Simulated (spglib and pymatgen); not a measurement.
BaTl3 in P6₃/mmc

```cif
data_Ba2Tl6
_chemical_formula_sum 'Ba2 Tl6'
_space_group_name_H-M_alt 'P63/mmc'
_space_group_IT_number 194
_space_group_name_Hall '-P 6c 2c'
_cell_length_a 7.82220
_cell_length_b 7.82220
_cell_length_c 5.08394
_cell_angle_alpha 90.000
_cell_angle_beta 90.000
_cell_angle_gamma 120.000
loop_
_atom_site_label
_atom_site_type_symbol
_atom_site_symmetry_multiplicity
_atom_site_Wyckoff_symbol
_atom_site_fract_x
_atom_site_fract_y
_atom_site_fract_z
_atom_site_occupancy
Ba1 Ba 2 d 0.66667 0.33333 0.25000 1
Tl1 Tl 6 h 0.14687 0.29375 0.25000 1
```

### Question
Describe the stacking of atomic layers parallel to (101) and the surface mesh of an ideal cut.

### Answer
Surface mesh 7.822 Å × 9.329 Å, angle 114.8°, area 66.25 Å². The stacking repeats (up to a lateral shift) every 4.066 Å. Layers (atoms within 0.1 Å grouped), per mesh:

| layer | height (Å) | atoms | gap to next (Å) |
|---|---|---|---|
| 1 | 0.00 | Ba | 0.16 |
| 2 | 0.16 | Tl | 0.36 |
| 3 | 0.52 | Tl | 0.16 |
| 4 | 0.68 | Ba | 1.27 |
| 5 | 1.95 | Tl2 | 0.84 |
| 6 | 2.79 | Tl2 | 1.27 |

Coordinates from mp-984725 of the Materials Project (computed, not measured). Worked out with spglib and pymatgen to 0.01 Å.
